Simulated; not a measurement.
Si (diamond structure), cell Si64, with the crystal as the starting point [in the run: it stayed crystalline; mean temperature 1043 K (target 1060 K); density 2.23 g/cm³, volume +4 % from the start crystal's; Γ point only, which a denser mesh shifts by -0.5 GPa in pressure and 0.06 eV/Å in forces]. 

Problem. Sketch as numbers the mass-weighted velocity spectrum (vibrational or phonon density of states, unit area over THz) that PBE gives.

Solution. 
```json
[
 {"f (THz)": "0.4", "total": "0.000"},
 {"f (THz)": "1.4", "total": "0.000"},
 {"f (THz)": "2.4", "total": "0.035"},
 {"f (THz)": "3.5", "total": "0.18"},
 {"f (THz)": "4.5", "total": "0.013"},
 {"f (THz)": "5.5", "total": "0.10"},
 {"f (THz)": "6.6", "total": "0.043"},
 {"f (THz)": "7.6", "total": "0.052"},
 {"f (THz)": "8.6", "total": "0.011"},
 {"f (THz)": "9.6", "total": "0.059"},
 {"f (THz)": "10.7", "total": "0.064"},
 {"f (THz)": "11.7", "total": "0.092"},
 {"f (THz)": "12.7", "total": "0.23"},
 {"f (THz)": "13.7", "total": "0.073"},
 {"f (THz)": "14.8", "total": "0.006"},
 {"f (THz)": "15.8", "total": "0.003"},
 {"f (THz)": "16.8", "total": "0.002"},
 {"f (THz)": "17.9", "total": "0.001"},
 {"f (THz)": "18.9", "total": "0.002"},
 {"f (THz)": "19.9", "total": "0.001"},
 {"f (THz)": "20.9", "total": "0.001"},
 {"f (THz)": "22.0", "total": "0.001"},
 {"f (THz)": "23.0", "total": "0.001"},
 {"f (THz)": "24.0", "total": "0.001"},
 {"f (THz)": "25.1", "total": "0.001"}
]
```
Each row is the mean over a bin 1.0 THz wide; the run resolves 0.5 THz. So small a cell holds few wavevectors, so the spectrum is spikier than the bulk's.
